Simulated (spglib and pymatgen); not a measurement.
**Eu₂HoTaO₆: one structure**

An unreduced description of a crystal follows.

```cif
data_Eu4Ho2O12Ta2
_chemical_formula_sum 'Eu4 Ho2 O12 Ta2'
_space_group_name_H-M_alt 'P 1'
_space_group_IT_number 1
_cell_length_a 11.67168
_cell_length_b 8.24847
_cell_length_c 10.06961
_cell_angle_alpha 35.119
_cell_angle_beta 30.375
_cell_angle_gamma 45.115
loop_
_space_group_symop_operation_xyz
  'x, y, z'
loop_
_atom_site_label
_atom_site_type_symbol
_atom_site_fract_x
_atom_site_fract_y
_atom_site_fract_z
_atom_site_occupancy
Eu1 Eu 0.71449 0.95874 0.62618 1
Eu2 Eu 0.62885 0.48340 0.68600 1
Eu3 Eu 0.12885 0.95874 0.71182 1
Eu4 Eu 0.21449 0.48340 0.60036 1
Ho1 Ho 0.17167 0.22107 0.15609 1
Ho2 Ho 0.67167 0.22107 0.15609 1
O1 O 0.86731 0.49033 0.23797 1
O2 O 0.94971 0.86093 0.68643 1
O3 O 0.64351 0.39290 0.27698 1
O4 O 0.97603 0.49033 0.62925 1
O5 O 0.36731 0.95181 0.68293 1
O6 O 0.19983 0.39290 0.22066 1
O7 O 0.44971 0.58121 0.06967 1
O8 O 0.89363 0.86093 0.24251 1
O9 O 0.69983 0.04924 0.03520 1
O10 O 0.47603 0.95181 0.07421 1
O11 O 0.14351 0.04924 0.09152 1
O12 O 0.39363 0.58121 0.62575 1
Ta1 Ta 0.67167 0.72107 0.15609 1
Ta2 Ta 0.17167 0.72107 0.15609 1
```

Task: Reduce this cell to its standard setting and name the space group.

Result: Monoclinic, point group 2/m, Pearson symbol mP20; the primitive cell holds 20 atoms. Sites, in one of the equivalent choices of origin:

Space group P2₁/c (No. 14); a = 5.7929 Å, b = 5.9018 Å, c = 10.0696 Å, α = γ = 90.00°, β = 125.00°

| atom | site | symmetry | x | y | z |
|---|---|---|---|---|---|
| Eu | 4e | 1 | 0.2377 | 0.9572 | 0.2506 |
| Ho | 2b | -1 | 0.5000 | 0.5000 | 0.5000 |
| Ta | 2c | -1 | 0.0000 | 0.0000 | 0.5000 |
| O | 4e | 1 | 0.6718 | 0.0282 | 0.2646 |
| O | 4e | 1 | 0.2307 | 0.1956 | 0.4532 |
| O | 4e | 1 | 0.8601 | 0.2220 | 0.0518 |

Coordinates from mp-1181527 of the Materials Project (computed, not measured). By spglib and pymatgen, symprec 0.01 Å.
